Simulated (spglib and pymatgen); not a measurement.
**Tm(MnSn)₆ in P6/mmm**

```cif
data_Mn6Sn6Tm
_chemical_formula_sum 'Tm1 Mn6 Sn6'
_space_group_name_H-M_alt 'P6/mmm'
_space_group_IT_number 191
_space_group_name_Hall '-P 6 2'
_cell_length_a 5.67040
_cell_length_b 5.67040
_cell_length_c 9.14391
_cell_angle_alpha 90.000
_cell_angle_beta 90.000
_cell_angle_gamma 120.000
loop_
_atom_site_label
_atom_site_type_symbol
_atom_site_symmetry_multiplicity
_atom_site_Wyckoff_symbol
_atom_site_fract_x
_atom_site_fract_y
_atom_site_fract_z
_atom_site_occupancy
Tm1 Tm 1 a 0.00000 0.00000 0.00000 1
Mn1 Mn 6 i 0.50000 0.50000 0.24676 1
Sn1 Sn 2 d 0.33333 0.66667 0.50000 1
Sn2 Sn 2 e 0.00000 0.00000 0.33353 1
Sn3 Sn 2 c 0.33333 0.66667 0.00000 1
```

Question: What layers does a cut along (001) meet, and what is the surface unit cell?

Answer: Surface mesh 5.670 Å × 5.670 Å, angle 120.0°, area 27.85 Å². The stacking repeats (up to a lateral shift) every 9.144 Å. Layers (atoms within 0.1 Å grouped), per mesh:

```tsv
layer	height (Å)	atoms	gap to next (Å)
1	0.00	Sn2 Tm	2.26
2	2.26	Mn3	0.79
3	3.05	Sn	1.52
4	4.57	Sn2	1.52
5	6.09	Sn	0.79
6	6.89	Mn3	2.26
```

Coordinates from mp-4298 of the Materials Project (computed, not measured). Analysis: spglib and pymatgen, 0.01 Å.
